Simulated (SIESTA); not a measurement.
SIESTA 5.4.2, DFT, PBE, numerical atomic orbitals DZP, PseudoDojo PBE standard norm-conserving (rewritten from UPF to PSML): ZnS, long cell, atoms displaced (from the phase in space group 186, mp-10281) (S8Zn8), 16 atoms. Basis and mesh were picked for this test and aren't claimed converged.

| Quantity | Value |
|---|---|
| cell | 3.81, 3.81, 24.91 Å; 90, 90, 120° |
| distance to the nearest atom | 2.22 to 2.31 Å |
| task | md |
| k mesh | 6×6×1 |
| PAO.BasisSize | DZP |
| PAO.EnergyShift | 0.01 Ry |
| MeshCutoff | 300 Ry |
| ElectronicTemperature | 300 K |
| MaxSCFIterations | 200 |
| SCF.Mixer.Method | Pulay |
| SCF.Mixer.History | 6 |
| SCF.DM.Tolerance | 0.0001 |
| Diag.ParallelOverK | true |
| MD.TypeOfRun | Verlet |
| MD.InitialTimeStep | 1 |
| MD.FinalTimeStep | 6 |
| MD.LengthTimeStep | 1 fs |
| MD.InitialTemperature | 0 K |
| SolutionMethod | diagon (default) |
| Diag.Algorithm | Divide-and-Conquer (default) |
| SCF.Mix | Hamiltonian (default) |
| SCF.H.Tolerance | 0.001 eV (default) |
| SCF.Mixer.Variant | stable (default) |
| k-points | 22 |
| basis orbitals | 256 |
| electrons | 208 |
| real-space mesh | 36×36×270 |

One run each.

All on 2 ranks. Base settings, kept where nothing else is said: SCF.Mixer.Weight = 0.25, DM.History.Depth = 1 (default), DM.AllowReuse = true (default). The settings tried:
- SCF.Mixer.Weight = 0.4
- DM.History.Depth = 0
- DM.History.Depth = 2
- DM.AllowReuse = false
- DM.History.Depth = 3
- DM.History.Depth = 4
- the base settings

### Question
Predict which of these converge in the fewest SCF iterations (all steps, the first included).

### Answer
Fewest SCF iterations (all steps, the first included), with those close behind: DM.History.Depth = 4 (23); DM.History.Depth = 3 (25); DM.History.Depth = 2 (26). Most among those that reach the base run's result: DM.AllowReuse = false (60). All converged.

| setting | SCF iterations (all steps, the first included) | end |
|---|---|---|
| DM.History.Depth = 4 | 23 | converged |
| DM.History.Depth = 3 | 25 | converged |
| DM.History.Depth = 2 | 26 | converged |
| DM.History.Depth = 0 | 29 | converged |
| the base settings | 30 | converged |
| SCF.Mixer.Weight = 0.4 | 31 | converged |
| DM.AllowReuse = false | 60 | converged |
